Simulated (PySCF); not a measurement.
Gas-phase reaction: GeH4 = GeH3 + H

Energies from PySCF, thermal terms from the rigid-rotor harmonic-oscillator model, ideal gas at 1 bar. † marks an energy on the PBE0/def2-TZVP geometry and frequencies; other levels use their own. 6-31G* has spherical d functions here. Open shells (unrestricted): GeH3 (multiplicity 2), H (multiplicity 2); the rest are closed-shell singlets. B3LYP is the form with VWN-RPA correlation. Ge: all electrons, no relativistic terms. GeH3: computed as isolated molecules; such fragments, hydroxides, amides, oligomers or adducts are transient or little studied in the gas.

| level | ΔH°(298 K), kJ |
|---|---|
| B3LYP/6-31G* | 349 |
| B3LYP/def2-TZVP† | … |
| BLYP/def2-TZVP† | … |
| HF/def2-TZVP† | 270 |
| M06-2X/def2-TZVP† | … |
| PBE/def2-SVP | 342 |
| PBE/def2-TZVP† | 341 |
| PBE0/def2-QZVP† | 342 |
| r2SCAN/def2-TZVP† | … |
| ωB97X-V/def2-TZVP† | 360 |

Q: What belongs in the gaps?

A: 
- B3LYP/def2-TZVP†, ΔH°(298 K), kJ: 352
- BLYP/def2-TZVP†, ΔH°(298 K), kJ: 345
- M06-2X/def2-TZVP†, ΔH°(298 K), kJ: 337
- r2SCAN/def2-TZVP†, ΔH°(298 K), kJ: 344
